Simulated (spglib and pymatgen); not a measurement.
Space group Pnma (No. 62); a = 11.9343 Å, b = 7.5317 Å, c = 9.8644 Å, α = β = γ = 90.00°

```tsv
atom	site	symmetry	x	y	z
Rb	4c	.m.	0.1823	0.2500	0.6611
Fe	4c	.m.	0.0624	0.2500	0.1903
Br	4c	.m.	0.3837	0.2500	0.4040
Br	4c	.m.	0.2055	0.2500	0.0292
Br	8d	1	0.0822	0.5024	0.3286
```

**Question.** Expand the sites to the full conventional cell.

**Answer.** 24 atoms, in fractional coordinates:

| atom | x | y | z |
|---|---|---|---|
| Rb | 0.1823 | 0.2500 | 0.6611 |
| Rb | 0.3177 | 0.7500 | 0.1611 |
| Rb | 0.6823 | 0.2500 | 0.8389 |
| Rb | 0.8177 | 0.7500 | 0.3389 |
| Fe | 0.0624 | 0.2500 | 0.1903 |
| Fe | 0.4376 | 0.7500 | 0.6903 |
| Fe | 0.5624 | 0.2500 | 0.3097 |
| Fe | 0.9376 | 0.7500 | 0.8097 |
| Br | 0.1163 | 0.7500 | 0.9040 |
| Br | 0.3837 | 0.2500 | 0.4040 |
| Br | 0.6163 | 0.7500 | 0.5960 |
| Br | 0.8837 | 0.2500 | 0.0960 |
| Br | 0.2055 | 0.2500 | 0.0292 |
| Br | 0.2945 | 0.7500 | 0.5292 |
| Br | 0.7055 | 0.2500 | 0.4708 |
| Br | 0.7945 | 0.7500 | 0.9708 |
| Br | 0.0822 | 0.5024 | 0.3286 |
| Br | 0.0822 | 0.9976 | 0.3286 |
| Br | 0.4178 | 0.0024 | 0.8286 |
| Br | 0.4178 | 0.4976 | 0.8286 |
| Br | 0.5822 | 0.5024 | 0.1714 |
| Br | 0.5822 | 0.9976 | 0.1714 |
| Br | 0.9178 | 0.0024 | 0.6714 |
| Br | 0.9178 | 0.4976 | 0.6714 |

Structure: Materials Project mp-1209606, relaxed with DFT. Worked out with spglib and pymatgen to 0.01 Å.
